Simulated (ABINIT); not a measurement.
Planning a run of ABINIT 10.8.3 on AlAs (F-43m). The input:

```
acell 3*1.0 Angstrom
rprim 
  0.000000000000 2.830400000000 2.830400000000
  2.830400000000 0.000000000000 2.830400000000
  2.830400000000 2.830400000000 -0.000000000000
ntypat 2
znucl 13 33
natom 2
typat 1 2
xred 
  0.000000000000 0.000000000000 0.000000000000
  0.250000000000 0.250000000000 0.250000000000
pp_dirpath "pseudos"
pseudos "Al.upf, As.upf"
ecut 34
iscf -2
irdden 1
kptopt 0
nkpt 50
kpt 
  0.00000000 0.00000000 0.00000000
  -0.06250000 -0.06250000 0.00000000
  -0.12500000 -0.12500000 0.00000000
  -0.18750000 -0.18750000 0.00000000
  -0.25000000 -0.25000000 0.00000000
  -0.31250000 -0.31250000 0.00000000
  -0.37500000 -0.37500000 0.00000000
  -0.43750000 -0.43750000 0.00000000
  -0.50000000 -0.50000000 0.00000000
  -0.48437500 -0.48437500 0.03125000
  -0.46875000 -0.46875000 0.06250000
  -0.45312500 -0.45312500 0.09375000
  -0.43750000 -0.43750000 0.12500000
  -0.42187500 -0.42187500 0.15625000
  -0.40625000 -0.40625000 0.18750000
  -0.39062500 -0.39062500 0.21875000
  -0.37500000 -0.37500000 0.25000000
  -0.37500000 0.00000000 0.37500000
  -0.32812500 0.00000000 0.32812500
  -0.28125000 0.00000000 0.28125000
  -0.23437500 0.00000000 0.23437500
  -0.18750000 0.00000000 0.18750000
  -0.14062500 0.00000000 0.14062500
  -0.09375000 0.00000000 0.09375000
  -0.04687500 0.00000000 0.04687500
  0.00000000 0.00000000 0.00000000
  0.00000000 0.00000000 0.06250000
  0.00000000 0.00000000 0.12500000
  0.00000000 0.00000000 0.18750000
  0.00000000 0.00000000 0.25000000
  0.00000000 0.00000000 0.31250000
  0.00000000 0.00000000 0.37500000
  0.00000000 0.00000000 0.43750000
  -0.00000000 -0.00000000 0.50000000
  -0.06250000 -0.03125000 0.46875000
  -0.12500000 -0.06250000 0.43750000
  -0.18750000 -0.09375000 0.40625000
  -0.25000000 -0.12500000 0.37500000
  -0.31250000 -0.15625000 0.34375000
  -0.37500000 -0.18750000 0.31250000
  -0.43750000 -0.21875000 0.28125000
  -0.50000000 -0.25000000 0.25000000
  -0.50000000 -0.28125000 0.21875000
  -0.50000000 -0.31250000 0.18750000
  -0.50000000 -0.34375000 0.15625000
  -0.50000000 -0.37500000 0.12500000
  -0.50000000 -0.40625000 0.09375000
  -0.50000000 -0.43750000 0.06250000
  -0.50000000 -0.46875000 0.03125000
  -0.50000000 -0.50000000 0.00000000
istwfk *1
nband 16
nbdbuf 2
tolwfr 1e-08
nstep 40
prtwf 0
prtvol 0
indata_prefix "in"
outdata_prefix "out"
tmpdata_prefix "tmp"
```

```sh
OMP_NUM_THREADS=1 mpirun -n 4 abinit run.abi > log
```

Question: Estimate wall time and host memory on 4 MPI ranks of Arm Neoverse N1, shared host.

It took 19 s; on shared hardware allow 9.6 s to 38 s. Peak host memory was 0.28 GiB.

[Paths, hosts, dates, memory and timing lines, banners, echoed tables and standing remarks are left out of the program output.]

[Logs are printed without paths, hosts, clocks, repeated set-up lines and the standing remarks that a program may print on its own settings, such as how far it seeks lower states.]

[Runs of the session that timed out or met a known fault of the program may be left out.]

[Hosts, paths, dates, database ids (printed as entryN), source tags and the programs' standing remarks are cut or masked in the printed files.]

[G0W0 gaps are taken among the corrected bands and points alone; a level outside them can change the order at an edge.]

[Where the unnamed code stands beside ABINIT at settings called matched, ABINIT's density can come from a denser mesh and the files from another edition; pairs whose starting gaps differed by over 0.03 eV were left out, so agreement reads better than it is.]
